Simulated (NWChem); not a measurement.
```
        SMILES  formula       geometry optimised at
-  -----------  -------  --------------------------
A  C=C(F)C(F)F   C3H3F3  B3LYP/6-31G* (spherical d)
B  C/C(Cl)=C\F  C3H4ClF  B3LYP/6-31G* (spherical d)
C  F/C=C\C(F)F   C3H3F3  B3LYP/6-31G* (spherical d)
D  C/C(F)=C\Cl  C3H4ClF  B3LYP/6-31G* (spherical d)
```

Question: Rank by dipole moment, lowest first, as NWChem gives it at PBE/def2-SVP. Flexible species stand in one conformer each, which need not be the lowest.

Answer: B (0.49 D), D (0.89 D), A (1.37 D), C (2.03 D)
